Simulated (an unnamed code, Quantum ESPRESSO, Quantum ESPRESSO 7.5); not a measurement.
## 1T-PbSe2, 1 layer: biaxial strain by an ASE script

Aim: band edges, gap and stiffness of 1T-PbSe2, 1 layer under biaxial strain.

Main program and level: Quantum ESPRESSO 7.5; plane-wave DFT, PBE, GBRV ultrasoft pseudopotentials (geometry by the unnamed code with PAW datasets; geometry under PBE).

## 1. Set-up

The cell holds 3 atoms: 2 Se and 1 Pb. Its edges and angles: a = 3.625 Å, b = 3.625 Å, c = 17.858 Å, α = 90.0°, β = 90.0°, γ = 120.0°. It derives from PbSe2. Vacuum lies along c.

This sheet is a model structure: its symmetry is held, and its stability is not tested here.

## 2. Geometry from the unnamed code

A relaxation in the unnamed code fixes the structure of this slab for the runs on it.

The input, input.yaml:

```yaml
crystal:
  lattice:
    - [3.624842, 0.0, 0.0]
    - [-1.812421, 3.1392052567, 0.0]
    - [0.0, 0.0, 17.8575020502]
  atoms:
    - { symbol: Se, position: [0.6666666667, 0.3333333333, 0.4199915519] }
    - { symbol: Pb, position: [0.0, 0.0, 0.5] }
    - { symbol: Se, position: [0.3333333333, 0.6666666667, 0.5800084481] }
kpoints:
  mp_grid: { grid: [12, 12, 1] }
hamiltonian:
  xc: pbe
scf:
  occupations: { method: fermi_dirac, width: 0.05 }
  convergence: { dr2_threshold: 1.0e-08 }
efield:
  axis: 3
  dipole_correction: true
  ramp_position: 0.97
  ramp_width: 0.04
relax:
  f_tol: 0.01
  cell: { fix: [c, alpha, beta] }
output:
  write_potential: true
  write_density: true
  volumetric_format: npy
```

Started as:

```console
$ dft run input.yaml --threads 4 --pin off --max-ram 8192MiB --backend cpu --events-out ev --progress --plain --runs-dir out
```

Numbers of over 12 decimals in the logs are rounded to 6 here.

Log:

```text
Warning: relax.cell: scf.convergence.dr2_threshold = 1e-8 eV is looser than the 3e-10 eV advised for a relaxation that steers and ends on the stress (1e-10 eV for each atom of the cell: 3). What an SCF threshold leaves in a stress goes as its square root, and in the free energy as the threshold itself, and one threshold admits the most on a small cell: [figures from the program's tests cut] Set scf.convergence.dr2_threshold to 3e-10 eV or tighter. The threshold is an SCF's pass mark: one that does not reach it within its budget of iterations ends unconverged, or closes short of it on a stop that the run arms, and scf.convergence.dr2_threshold's page says what that costs each kind of run
Engine: dft, aarch64-unknown-linux-gnu
Pseudopotentials: kind: paw
Pseudopotential: Se, paw, valence charge 16, recommended cutoff 420 eV (normal), Se.paw
Pseudopotential: Pb, paw, valence charge 14, recommended cutoff 420 eV (normal), Pb.paw
Functional definition: PBE
  parameter kappa = 0.804
  parameter beta = 0.066725
  exchange = pbe_x(kappa = kappa, mu = beta*pi^2/3)
  correlation = pbe_c(beta = beta)
Crystal: 3 atoms, lattice volume = 203.203 Å³
Basis set: ecut = 420 eV, 3923 PW (Γ), exchange–correlation on 50×50×240 points (8 copies of the dense FFT grid, shifted against one another)
Bands: 28, of which v1, the nominal top of the filled ones, is band 23 counted from 1 (22 counted from 0)
Symmetry: 6 space group operations
k-points: 19 of 144 (time reversal used)
Non-local potential: Se, projectors of the file, l = 0: 2, l = 1: 2, l = 2: 3, l = 3: 1
Non-local potential: Pb, projectors of the file, l = 0: 2, l = 1: 2, l = 2: 2, l = 3: 2
PAW form: soft (Blöchl's): semilocal exchange-correlation on the pseudo side does not see the compensation charge
PAW one-centre angular grid: Se, 590 points (default); XC on 64 Gauss nodes
PAW one-centre angular grid: Pb, 590 points (default); XC on 64 Gauss nodes
Initial density: superposition of atomic densities (neutral atoms: chi_scale 0, normalization atom), corrected by the library's trained network
Initial wavefunctions: pseudopotential atomic-orbital guess
Functional: x = pbe(κ = 0.804, μ = 0.219515), c = pbe(β = 0.066725)
SCF iter   1: F=—  HF=-22842.388876 eV  |F-HF|=—  |Δ(HF+E_count)|=         —  Δρ=1.37e-3  dr2=3.33e-3  ethr=1.77e-3  p=0.000 e·Å  D=2.66e-4 V/Å  ΔV_dip=-0.00 eV  dr2_dipole=1.35e-6  V_vac-E_F(+/−)=5.47/5.48 eV  ⟨swp⟩=9.9  Hψ=3033  notcnv=0
efield: sawtooth ramp at fractional position 0.9700 (set: `efield.ramp_position`, or a place that a band, a saddle search or an elastic batch's reference lends), width 0.0400; the density the first Hamiltonian is built on has a dipole p = 0.000 e·Å; the dipole correction subtracts the counter field D = 2.66e-4 V/Å, which shifts the + side's vacuum level by -0.00 eV against the − side's; the planar-averaged density in the ramp window peaks in size at 4.8e-5 e/Å³
preconditioner: auto → Resta (q_TF=auto, 2.130 Å⁻¹)  ε∞=1.8  [insulator: Δε(μ)=0.515 eV  Ē_g=15.187 eV  σ=0.050 eV  W_gap=0.99  n_scr=42 (ndim 8)  ℏωp=13.3 eV  f_vac=0.654  D(μ)=0.02/eV (n_scr^D=0)  ε∞_Penn≈1.8  vacuum switching on, ρ_ref=1.7e-2 e/Å³]
SCF iter   2: F=—  HF=-22842.390012 eV  |F-HF|=—  |Δ(HF+E_count)|=   1.14e-3  Δρ=8.21e-4  dr2=9.84e-4  ethr=7.24e-6  p=-0.000 e·Å  D=-2.42e-4 V/Å  ΔV_dip=0.00 eV  dr2_dipole=5.62e-6  V_vac-E_F(+/−)=5.48/5.48 eV  ⟨swp⟩=3.1  Hψ=1102  notcnv=0  defer=12
SCF iter   3: F=—  HF=-22842.391155 eV  |F-HF|=—  |Δ(HF+E_count)|=   1.14e-3  Δρ=2.86e-4  dr2=8.98e-4  ethr=2.14e-6  p=0.002 e·Å  D=1.90e-3 V/Å  ΔV_dip=-0.03 eV  dr2_dipole=1.81e-4  V_vac-E_F(+/−)=5.42/5.46 eV  ⟨swp⟩=3.6  Hψ=1119  notcnv=0  defer=12
SCF iter   4: F=—  HF=-22842.391124 eV  |F-HF|=—  |Δ(HF+E_count)|=   3.10e-5  Δρ=1.95e-4  dr2=6.59e-4  ethr=1.95e-6  p=-0.002 e·Å  D=-2.07e-3 V/Å  ΔV_dip=0.04 eV  dr2_dipole=2.11e-4  V_vac-E_F(+/−)=5.47/5.43 eV  ⟨swp⟩=2.0  Hψ=639  notcnv=0  defer=12
SCF iter   5: F=—  HF=-22842.391035 eV  |F-HF|=—  |Δ(HF+E_count)|=   8.88e-5  Δρ=5.57e-5  dr2=1.85e-5  ethr=1.43e-6  p=-0.000 e·Å  D=-3.31e-4 V/Å  ΔV_dip=0.01 eV  dr2_dipole=5.09e-6  V_vac-E_F(+/−)=5.46/5.45 eV  ⟨swp⟩=1.7  Hψ=546  notcnv=0  defer=12
SCF iter   6: F=—  HF=-22842.391043 eV  |F-HF|=—  |Δ(HF+E_count)|=   8.13e-6  Δρ=1.71e-5  dr2=1.41e-6  ethr=4.03e-8  p=-0.000 e·Å  D=-6.84e-5 V/Å  ΔV_dip=0.00 eV  dr2_dipole=3.19e-7  V_vac-E_F(+/−)=5.45/5.45 eV  ⟨swp⟩=2.1  Hψ=690  notcnv=0  defer=12
SCF iter   7: F=—  HF=-22842.391062 eV  |F-HF|=—  |Δ(HF+E_count)|=   1.83e-5  Δρ=4.50e-6  dr2=4.32e-8  ethr=3.06e-9  p=-0.000 e·Å  D=-4.75e-6 V/Å  ΔV_dip=0.00 eV  dr2_dipole=1.33e-9  V_vac-E_F(+/−)=5.45/5.45 eV  ⟨swp⟩=2.0  Hψ=724  notcnv=0  defer=13
SCF iter   8: F=-22842.391062 eV  HF=-22842.391062 eV  |F-HF|=3.20e-9  |Δ(HF+E_count)|=   4.76e-8  Δρ=9.64e-7  dr2=2.48e-9  ethr=2.17e-11  p=-0.000 e·Å  D=-2.39e-7 V/Å  ΔV_dip=0.00 eV  dr2_dipole=1.08e-10  V_vac-E_F(+/−)=5.45/5.45 eV  ⟨swp⟩=10.3  Hψ=3703  notcnv=0
SCF 1 converged in 8 iterations: F = -22842.391062 eV  dr2 = 2.48e-9
  greatest PAW one-centre occupation: 1.000 electrons in one spin orbital (limit 2), on the Se atom at site 2 (counted from 0), in its partial waves of l = 2
relax step   1: F+E_penalty+E_count = -22842.39106162 eV  Δ(F+E_penalty+E_count) = +0.000e0 eV  max|allowed force component| = 4.878e0 eV/Å  Δτ_max = 0.0000 Å  P = +11.472 GPa  Ω = 203.203 Å³  fix = [c, alpha, beta]  reactions: c +10.990 GPa  (8 SCF iters, accepted)
Crystal: 3 atoms, lattice volume = 210.198 Å³
Basis set: ecut = 420 eV, 4091 PW (Γ), exchange–correlation on 50×50×240 points (8 copies of the dense FFT grid, shifted against one another)
Initial density: handed on by an earlier stage of this run
Initial wavefunctions: those handed on with the density
iter 1 solved again at ethr=1.54e-4 eV; its pass at ethr=3.10e-3 eV (dr2=7.07e-2 eV) is discarded
SCF iter   1: F=—  HF=-22843.984709 eV  |F-HF|=—  |Δ(HF+E_count)|=         —  Δρ=6.04e-3  dr2=7.07e-2  ethr=1.54e-4  p=-0.000 e·Å  D=-1.56e-5 V/Å  ΔV_dip=0.00 eV  dr2_dipole=4.68e-10  V_vac-E_F(+/−)=5.45/5.45 eV  ⟨swp⟩=2.0  Hψ=3348  notcnv=0
[...]
relax step   4: F+E_penalty+E_count = -22844.59002107 eV  Δ(F+E_penalty+E_count) = -1.125e-1 eV  max|allowed force component| = 1.831e-1 eV/Å  Δτ_max = 0.0287 Å  P = +0.495 GPa  Ω = 242.154 Å³  energy of the carried Pulay correction = -1.458e-3 eV  fix = [c, alpha, beta]  reactions: c +0.404 GPa  (7 SCF iters, accepted)
[...]
relax step   5: F+E_penalty+E_count = -22844.60029132 eV  Δ(F+E_penalty+E_count) = -1.027e-2 eV  max|allowed force component| = 3.021e-2 eV/Å  Δτ_max = 0.0084 Å  P = +0.076 GPa  Ω = 246.678 Å³  energy of the carried Pulay correction = -1.611e-3 eV  fix = [c, alpha, beta]  reactions: c +0.066 GPa  (6 SCF iters, accepted)
[...]
relax step   6: F+E_penalty+E_count = -22844.60053527 eV  Δ(F+E_penalty+E_count) = -2.439e-4 eV  max|allowed force component| = 3.626e-3 eV/Å  Δτ_max = 0.0030 Å  P = +0.000 GPa  Ω = 247.376 Å³  energy of the carried Pulay correction = -1.635e-3 eV  fix = [c, alpha, beta]  reactions: c -0.008 GPa  (5 SCF iters, accepted)
Basis set: ecut = 420 eV, 4907 PW (Γ), exchange–correlation on 54×54×240 points (8 copies of the dense FFT grid, shifted against one another)
Initial wavefunctions: pseudopotential atomic-orbital guess (no wavefunctions were taken with the density)
iter 1 solved again at ethr=3.39e-7 eV; its pass at ethr=3.10e-3 eV (dr2=1.56e-4 eV) is discarded
SCF iter   1: F=—  HF=-22844.580142 eV  |F-HF|=—  |Δ(HF+E_count)|=         —  Δρ=7.70e-4  dr2=5.10e-5  ethr=3.39e-7  p=-0.000 e·Å  D=-9.08e-6 V/Å  ΔV_dip=0.00 eV  dr2_dipole=1.61e-14  V_vac-E_F(+/−)=5.93/5.93 eV  ⟨swp⟩=3.9  Hψ=3979  notcnv=0
efield: sawtooth ramp at fractional position 0.9700 (set: `efield.ramp_position`, or a place that a band, a saddle search or an elastic batch's reference lends), width 0.0400; the density the first Hamiltonian is built on has a dipole p = -0.000 e·Å; the dipole correction subtracts the counter field D = -9.08e-6 V/Å, which shifts the + side's vacuum level by +0.00 eV against the − side's; the planar-averaged density in the ramp window peaks in size at 1.2e-5 e/Å³
preconditioner: auto → LDOS  [insulator: Δε(μ)=0.126 eV  Ē_g=13.657 eV  σ=0.050 eV  W_gap=0.51  n_scr=40 (ndim 8)  ℏωp=12.0 eV  f_vac=0.635  D(μ)=0.75/eV (n_scr^D=4)  ε∞_Penn≈1.8  β→1.0]
SCF iter   2: F=—  HF=-22844.602326 eV  |F-HF|=—  |Δ(HF+E_count)|=   2.22e-2  Δρ=3.85e-5  dr2=3.49e-5  ethr=1.11e-7  p=-0.000 e·Å  D=-9.08e-6 V/Å  ΔV_dip=0.00 eV  dr2_dipole=8.60e-14  V_vac-E_F(+/−)=5.94/5.94 eV  ⟨swp⟩=3.9  Hψ=1186  notcnv=0
SCF iter   3: F=—  HF=-22844.602216 eV  |F-HF|=—  |Δ(HF+E_count)|=   1.10e-4  Δρ=4.54e-5  dr2=4.41e-6  ethr=7.59e-8  p=-0.000 e·Å  D=-8.97e-6 V/Å  ΔV_dip=0.00 eV  dr2_dipole=5.68e-14  V_vac-E_F(+/−)=5.93/5.93 eV  ⟨swp⟩=2.0  Hψ=684  notcnv=0
SCF iter   4: F=—  HF=-22844.602322 eV  |F-HF|=—  |Δ(HF+E_count)|=   1.06e-4  Δρ=1.66e-5  dr2=1.54e-6  ethr=9.58e-9  p=-0.000 e·Å  D=-9.11e-6 V/Å  ΔV_dip=0.00 eV  dr2_dipole=2.07e-17  V_vac-E_F(+/−)=5.93/5.93 eV  ⟨swp⟩=2.0  Hψ=686  notcnv=0
SCF iter   5: F=—  HF=-22844.602335 eV  |F-HF|=—  |Δ(HF+E_count)|=   1.31e-5  Δρ=4.07e-6  dr2=6.00e-8  ethr=3.35e-9  p=-0.000 e·Å  D=-9.11e-6 V/Å  ΔV_dip=0.00 eV  dr2_dipole=1.70e-15  V_vac-E_F(+/−)=5.93/5.93 eV  ⟨swp⟩=2.0  Hψ=625  notcnv=0
SCF iter   6: F=-22844.602338 eV  HF=-22844.602337 eV  |F-HF|=1.66e-7  |Δ(HF+E_count)|=   2.03e-6  Δρ=7.63e-7  dr2=1.47e-9  ethr=2.17e-11  p=-0.000 e·Å  D=-9.11e-6 V/Å  ΔV_dip=0.00 eV  dr2_dipole=5.19e-17  V_vac-E_F(+/−)=5.93/5.93 eV  ⟨swp⟩=9.5  Hψ=3676  notcnv=0
SCF 7 converged in 6 iterations: F = -22844.602338 eV  dr2 = 1.47e-9
relax step   7: F+E_penalty+E_count = -22844.60233763 eV  Δ(F+E_penalty+E_count) = -1.802e-3 eV  max|allowed force component| = 4.106e-3 eV/Å  Δτ_max = 0.0000 Å  P = +0.010 GPa  Ω = 247.376 Å³  fix = [c, alpha, beta]  reactions: c -0.009 GPa  stress off target by 2.01e-2 GPa on what of the cell is left free  SCF on the basis re-selected at this cell (its energy is not comparable with the rows above)  (6 SCF iters)
basis re-selected at this cell: Δ(F+E_penalty+E_count) = -1.802e-3 eV, ΔP = +0.010 GPa vs the last step (what re-selecting the basis moved, of the pressure what is left beyond the Pulay correction that the steps carried, after the strain that the cell walked since its last selection, with what the two solves' SCF thresholds leave and, on support functions, any second-order correction that the steps lacked; it is no measure of the basis error at this ecutwfc). The dense FFT grid was sized anew with the basis: this SCF ran on 27×27×120 points, the steps before it on 25×25×120, so part of this shift can come from that change (see relax.cell in the input reference). [rest of the remark cut]
WARN: The input density's exchange-correlation potential varies sharply where the density is thin. Do not read a vacuum level from v_tot or v_xc, or from such a field of the output density. On a cell that repeats whose density bears no net charge and no dipole along the vacuum's axis use v_es (v_loc + v_h of the components); under efield.dipole_correction with no amplitude use v_es + v_field, which holds any external [...]
SCF converged after 6 iterations
Free energy (F): -22844.602338 eV
Harris-Foulkes:  -22844.602337 eV  (|F-HF|=1.66e-7)
Internal energy: -22844.595562 eV  (E = F + TS)
E sigma→0 (E₀):  -22844.598950 eV
Entropy (-TS):   -0.006776 eV (-2.259 meV/atom)
Fermi energy:    -1.338255 eV
Dipole field:    D = -0.000009 V/Å  (p = -0.000012 e·Å, saw-weighted, corrected)
Work function:   Φ+ = 5.9282 eV   Φ− = 5.9281 eV
Levels:          The Fermi level and band energies are counted from a zero that moves with the ramp; work functions are not
--- Per-component energies (eV) ---
  E_band       = -1241.523217
  E_kinetic    = 524.827408
  E_local      = -27013.884661  (includes V_loc(G=0)·N_el)
  E_nonlocal   = -839.194124
  E_hartree    = 13158.717855
  E_xc         = -425.536550
  E_vxc        = -324.305810  (∫ρ·V_xc dr)
  E_paw        = -14234.120044  (= ΣΔE_a)
  E_vpaw       = 93.599735  (= ΣTr[D̂ρ^β])
  E_aug_tail   = -0.001072  (compensation charges beyond the density's cutoff)
  E_efield     = 0.000000  (sawtooth field / dipole correction)
  E_vefield    = 0.000075  (∫n·V_field dr)
  E_ewald      = 5984.595626
  E_smearing   = -0.006776  (= −TS)
  E_closure    = -0.000000  (closes the sum)
  Σ components = -22844.602338   (vs F -22844.602338, Δ=0.00e0)
--- Forces (eV/Å), atoms counted from 1 ---
  atom   1  Se     0.00000000     0.00000000     0.00410356
  atom   2  Pb     0.00000000    -0.00000000     0.00000232
  atom   3  Se     0.00000000    -0.00000000    -0.00410591
  max |Σ_I F_I| component: 2.09e-8 eV/Å
--- Stress (GPa, compression-positive) ---
        0.020119       0.000000       0.000000
        0.000000       0.020119      -0.000000
        0.000000      -0.000000      -0.008943
  P = ⅓ Tr σ = 0.0104 GPa (0.104 kbar)
--- Band table (eV; the first three rows and the last of 19) ---
  k-point 0: bands = [... 19 lower, -1.9228, -1.9228, -1.4518, -1.4518, -0.8156, 1.5387, 3.1649, 3.1649, ... 1 higher]
  k-point 1: bands = [... 19 lower, -2.4340, -2.0739, -1.7911, -1.4375, -0.4822, 1.9270, 2.9534, 3.2907, ... 1 higher]
  k-point 2: bands = [... 19 lower, -2.5785, -2.4007, -2.2648, -1.4580, -0.2481, 2.2780, 3.2010, 3.5794, ... 1 higher]
  k-point 18: bands = [... 19 lower, -4.5457, -4.2362, -2.1629, -2.1629, -0.5710, 3.4747, 3.4747, 4.7819, ... 1 higher]
--- Relaxed structure (6 steps of the walk, 6 accepted, 1 SCFs on fresh bases) ---
  F+E_penalty+E_count = -22844.60233763 eV   max|allowed force component| = 4.106e-3 eV/Å   (the final SCF, on the basis selected at the relaxed cell)
  cell:  # Å, volume = 247.3763 Å³
    - [3.999478, 0.0, 0]
    - [-1.999739, 3.463650, 0]
    - [0, 0, 17.8575020502]
  atoms:
    - { symbol: Se, position: [0.666667, 0.333333, 0.406147] }
    - { symbol: Pb, position: [0, 0, 0.500000] }
    - { symbol: Se, position: [0.333333, 0.666667, 0.593853] }
```

The job ended after 14 s (4 threads of Arm Neoverse V2, shared host; peak memory 0.56 GiB).

The steps of the relaxation:

```
step  energy less that of the first step (eV)  largest force component (eV/Å)  pressure (GPa)  volume (Å³)
   1                                   0.0000                          4.8779           11.47       203.20
   2                                  -1.5749                          1.6868            5.14       210.20
   3                                  -2.0865                          0.7094            1.89       230.83
   4                                  -2.1990                          0.1831            0.49       242.15
   5                                  -2.2092                          0.0302            0.08       246.68
   6                                  -2.2095                          0.0036            0.00       247.38
  7*                                  -2.2113                          0.0041            0.01       247.38
```

Relaxation steps marked * repeat the geometry before them on a plane-wave basis chosen anew for their cell, so energy and pressure can jump there.

Forces are held to the 6 operations that the run works with; a distortion that breaks them can't arise in this run.

```
cell as run  before  after   change
      a (Å)   3.625  3.999  +10.3 %
      b (Å)   3.625  3.999  +10.3 %
```

The atoms that moved most (Å, along periodic axes as changes of fractional coordinates times the final cell, across vacuum about the mean position):

```
atom     dx     dy      dz  length
 Se1  0.000  0.000  -0.247   0.247
 Se3  0.000  0.000   0.247   0.247
```

Final coordinates:

```xyz
3
Lattice="3.9995 0.0000 0.0000 -1.9997 3.4636 0.0000 0.0000 0.0000 17.8575" Properties=species:S:1:pos:R:3
Se    1.9997    1.1545    7.2528
Pb    0.0000    0.0000    8.9288
Se    0.0000    2.3091   10.6047
```

This step gave:

```
free energy                     : -22844.6023 eV
energy at zero smearing         : -22844.5989 eV
smearing term TS                : 0.006776 eV
Fermi energy                    : -1.338 eV
gap by band count               : 0.1275 eV
symmetry operations             : 6
work function of the upper face : 5.928 eV
work function of the lower face : 5.928 eV
dipole along the normal         : -1.24e-5 e·Å
```

[end of part 1 of 2]

[Logs are printed without paths, hosts, clocks, repeated set-up lines and the standing remarks that a program may print on its own settings, such as how far it seeks lower states.]

[Hosts, paths, dates, database ids (printed as entryN), source tags and the programs' standing remarks are cut or masked in the printed files.]

[Maps of the electrostatic potential energy from the unnamed code leave out the sawtooth potential of an applied field or a dipole correction, so their vacuum need not be flat; planar profiles and work functions include it.]
